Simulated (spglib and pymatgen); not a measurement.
# LuNiGe3 structure problem

LuNiGe3: orthorhombic, a = 4.0832 Å, b = 21.5327 Å, c = 4.0461 Å, α = 90.00°, β = 90.00°, γ = 90.00°.

Task: Compute d for (110) and (323) and their interplanar angle.

Result: d(110) = 4.012 Å, d(323) = 0.954 Å, angle between normals 45.1°; both lie in the zone [3 -3 -1].

Task: Give the spacings of the planes (223) and (013) and the angle between them.

Result: d(223) = 1.119 Å, d(013) = 1.346 Å, angle between normals 33.4°; both lie in the zone [3 -6 2].

Task: Compute d for (301) and (1 1 -1) and their interplanar angle.

Result: d(301) = 1.290 Å, d(1 1 -1) = 2.849 Å, angle between normals 64.1°; both lie in the zone [-1 4 3].

The structure is the DFT-relaxed one (GGA, GGA+U or r2SCAN) of Materials Project entry mp-1079715. (spglib and pymatgen; tolerance 0.01 Å.)
